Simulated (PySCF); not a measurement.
Gas-phase reaction: 5 SiH₂Cl + 3 SiCl = 4 SiCl₂ + 2 Si₂H₅

Energies from PySCF (xtb for GFN2), thermal terms from the rigid-rotor harmonic-oscillator model, ideal gas at 1 bar. † marks an energy on the PBE0/def2-TZVP geometry and frequencies; other levels use their own. 6-31G* has spherical d functions here. Open shells (unrestricted): SiH₂Cl (multiplicity 2), SiCl (multiplicity 2), Si₂H₅ (multiplicity 2); the rest are closed-shell singlets. GFN2 has no spin-polarisation term. Spin-orbit splitting is ignored; it lowers the true energy and changes the entropy of SiCl. B3LYP is the form with VWN-RPA correlation. SiH₂Cl, Si₂H₅: computed as isolated molecules; such fragments, hydroxides, amides, oligomers or adducts are transient or little studied in the gas.

| level | ΔH°(298 K), kJ |
|---|---|
| B3LYP/6-31G* | … |
| BLYP/def2-TZVP† | … |
| GFN2-xTB | … |
| HF/def2-TZVP† | -482 |
| M06-2X/def2-TZVP† | -767 |
| PBE0/def2-QZVP† | … |
| PBE0/def2-TZVP | -748 |
| ωB97X-V/def2-TZVP† | -787 |

Question: Complete the blanks.

Answer: 
- B3LYP/6-31G*, ΔH°(298 K), kJ: -740
- BLYP/def2-TZVP†, ΔH°(298 K), kJ: -742
- GFN2-xTB, ΔH°(298 K), kJ: -710
- PBE0/def2-QZVP†, ΔH°(298 K), kJ: -745
